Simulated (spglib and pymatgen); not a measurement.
Space group Pbam (No. 55); a = 5.937 Å, b = 11.512 Å, c = 3.546 Å, α = β = γ = 90.00°

| atom | site | symmetry | x | y | z |
|---|---|---|---|---|---|
| Ho | 4h | ..m | 0.3691 | 0.1488 | 0.5000 |
| B | 4g | ..m | 0.1125 | 0.0469 | 0.0000 |
| B | 4g | ..m | 0.1362 | 0.4692 | 0.0000 |
| B | 4g | ..m | 0.0231 | 0.1925 | 0.0000 |
| B | 4g | ..m | 0.2102 | 0.3130 | 0.0000 |
| Rh | 4h | ..m | 0.3580 | 0.4052 | 0.5000 |

**Question.** How many optical modes are there at Γ, of which symmetry, and which show in IR and Raman spectra?

**Answer.** Point group mmm, 24 atoms in the primitive cell, 72 modes. Γ = 12Ag + 12B1g + 6B2g + 6B3g + 6Au + 6B1u + 12B2u + 12B3u. Acoustic: B1u + B2u + B3u. IR active: 5B1u + 11B2u + 11B3u. Raman active: 12Ag + 12B1g + 6B2g + 6B3g. Silent: 6Au. (Labels as in phonopy's character tables, standard setting.)

**Question.** State what symmetry allows for the dielectric, piezoelectric and elastic tensors.

**Answer.** 
```
Item                                                                                    Value
------------------------  -------------------------------------------------------------------
Point group                                                                               mmm
Centre of inversion                                                                       yes
Chiral (Sohncke) group                                                                     no
Spontaneous polarisation                                                            forbidden
Dielectric tensor                                       3 independent; non-zero ε11, ε22, ε33
Piezoelectric tensor                                                                 all zero
Elastic tensor            9 independent; non-zero C11, C12, C13, C22, C23, C33, C44, C55, C66
```

(Cartesian frame: a along x, b in the xy plane; Voigt indices.)

The structure is the DFT-relaxed one (GGA, GGA+U or r2SCAN) of Materials Project entry mp-1212116. By spglib and pymatgen, symprec 0.01 Å.
